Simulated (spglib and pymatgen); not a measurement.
HoRh: one structure

```
HoRh
1.0
    3.38650     0.00000     0.00000
    0.00000     3.38650     0.00000
    0.00000     0.00000     3.38650
Ho Rh
1 1
Direct
  0.00000   0.00000   0.00000
  0.50000   0.50000   0.50000
```

Question: Give the reciprocal lattice vectors (with 2π) and the volume of the Brillouin zone.

Answer: rows in 1/Å:
```
1.8554  0.0000  0.0000
0.0000  1.8554  0.0000
0.0000  0.0000  1.8554
```

Zone volume 6.387 Å⁻³.

Question: Reduce the Γ-centred 8×8×8 Monkhorst–Pack mesh by symmetry and time reversal: how many points are left?

Answer: 35 of 512.

Coordinates from mp-2163 of the Materials Project (computed, not measured). Worked out with spglib and pymatgen to 0.01 Å.
